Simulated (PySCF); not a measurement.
Ligand exchange on a metal centre used in film growth or etching (Sc F-NH2). Gas-phase values, no solvent. One relaxed conformer stands for each flexible species; it need not be the lowest.

Method: B3LYP-D3(BJ)/def2-TZVP // BP86-D3(BJ)/def2-SVP run with PySCF 2.14.0. All candidates: neutral, multiplicity 1. B3LYP has the VWN-RPA correlation part, as in Gaussian. 

- LUMO: -1.77 eV
- HOMO: -6.78 eV
- HOMO–LUMO gap: 5.00 eV

Q: Name which member has these values.
A) [Sc(F)(NH2)2]
B) [Sc(F)3]
C) [Sc(F)2(NH2)]
D) [Sc(NH2)3]

A: A, [Sc(F)(NH2)2]. The others give [Sc(NH2)3]: -1.32 eV, -6.33 eV, 5.01 eV; [Sc(F)3]: -3.04 eV, -10.92 eV, 7.89 eV; [Sc(F)2(NH2)]: -2.33 eV, -7.32 eV, 4.99 eV
